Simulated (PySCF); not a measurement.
Gas-phase reaction: 2 SnHCl3 + Cl2 = 2 SnCl4 + 2 H

Energies from PySCF, thermal terms from the rigid-rotor harmonic-oscillator model, ideal gas at 1 bar. † marks an energy on the PBE0/def2-TZVP geometry and frequencies; other levels use their own. CCSD(T) freezes the core. Open shells (unrestricted): H (multiplicity 2); the rest are closed-shell singlets. Sn: scalar-relativistic def2 core potential, no spin-orbit coupling. SnHCl3: computed as isolated molecules; such fragments, hydroxides, amides, oligomers or adducts are transient or little studied in the gas. CCSD(T) isn't extrapolated to the basis-set limit; its ΔH°(298 K) is 94.2 kJ in def2-SVP and 127.5 kJ in def2-TZVPP. The harmonic model lacks anharmonicity and excited electronic states, which grow with temperature; levels with a mode under 35 cm⁻¹ are left out. Soft modes under 120 cm⁻¹ make the harmonic entropy rough for SnHCl3, SnCl4.

```
level                ΔE electronic, kJ  ΔH°(298 K), kJ  ΔS°(298 K), J/K  ΔG°(800 K), kJ
-------------------  -----------------  --------------  ---------------  --------------
BLYP/def2-TZVP†                    181             158               51             109
CCSD(T)/def2-SVP†                  117              94               51              45
CCSD(T)/def2-TZVPP†                150             128               51              79
HF/def2-TZVP†                       45              22               51             -27
PBE0/def2-QZVP†                    149             126               51              77
PBE0/def2-SVP†                     128             105               51              56
PBE0/def2-TZVP                     146             123               51              75
ωB97M-V/def2-TZVP†                 154             131               51              82
ωB97X-V/def2-TZVP†                 150             127               51              78
```
ΔH° is lowest at HF/def2-TZVP† and highest at BLYP/def2-TZVP†. No reference value is set beside these.
